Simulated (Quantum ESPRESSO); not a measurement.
## Quadrupole interaction in Ba$_{2}$ClF$_{3}$

```yaml
crystal:
  lattice:
    - [4.49766, 0.00000, 0.00000]
    - [-2.24883, 3.89509, 0.00000]
    - [0.00000, 0.00000, 7.50076]
  atoms:
    - { symbol: Ba, position: [0.66667, 0.33333, 0.20124] }
    - { symbol: Ba, position: [0.33333, 0.66667, 0.79876] }
    - { symbol: Cl, position: [0.00000, 0.00000, 0.50000] }
    - { symbol: F, position: [0.00000, 0.00000, 0.00000] }
    - { symbol: F, position: [0.66667, 0.33333, 0.83573] }
    - { symbol: F, position: [0.33333, 0.66667, 0.16427] }
```
The cell comes from the Materials Project (a computed structure). It is Ba2ClF3 in P-3m1; whether this form has been observed was not checked. Stability against distortions was not tested.

Computed: field gradients by the PAW reconstruction of the field gradient on a scalar-relativistic PBE ground state (a modified build of Quantum ESPRESSO, JTH datasets), 25 Ha, k-mesh 6×6×3 through Γ.

| site | site symmetry | Vzz (a.u.) | η_Q | ∣C_Q∣ (MHz) |
|---|---|---|---|---|
| Ba (atoms 1, 2) | 3m | 1.104 | 0.00 | 63.5 (¹³⁷Ba) |
| Cl (atom 3) | -3m | -0.031 | 0.00 | 0.59 (³⁵Cl) |
| F1 (atom 4) | -3m | under 0.02 | – | – |
| F2 (atoms 5, 6) | 3m | 0.069 | 0.00 | – |

Quadrupole moments taken as inputs (sizes, barn, from the tables of PySCF and pymatgen): ¹³⁷Ba 0.245, ³⁵Cl 0.0817.

Convention: |Vzz| is the largest principal value, η_Q = (Vxx − Vyy)/Vzz, |C_Q| = |eQVzz/h|. Cores are frozen. Against all-electron runs on small test molecules, this scheme's |Vzz| missed by −3 to −9 % on Cl, −6 to +4 % (−29 % in KF) on F. Ba had no test against all-electron runs. Spin–orbit coupling is left out, a limit on Ba. The structure is static (0 K, no zero-point motion).
